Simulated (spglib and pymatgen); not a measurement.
KNaGdTaO₅: one structure

KNaGdTaO5: tetragonal, a = 5.6652 Å, b = 5.6652 Å, c = 8.2050 Å, α = 90.00°, β = 90.00°, γ = 90.00°.

Question: Give the spacings of the planes (320) and (111) and the angle between them.

Answer: d(320) = 1.571 Å, d(111) = 3.600 Å, angle between normals 28.2°; both lie in the zone [2 -3 1].

Question: Give the spacings of the planes (3 1 -2) and (-1 1 2) and the angle between them.

Answer: d(3 1 -2) = 1.642 Å, d(-1 1 2) = 2.866 Å, angle between normals 124.9°; both lie in the zone [1 -1 1].

Question: Compute d for (3 -1 3) and (3 3 -1) and their interplanar angle.

Answer: d(3 -1 3) = 1.499 Å, d(3 3 -1) = 1.318 Å, angle between normals 73.7°; both lie in the zone [-2 3 3].

The structure is the DFT-relaxed one (GGA, GGA+U or r2SCAN) of Materials Project entry mp-863031. Analysis: spglib and pymatgen, 0.01 Å.
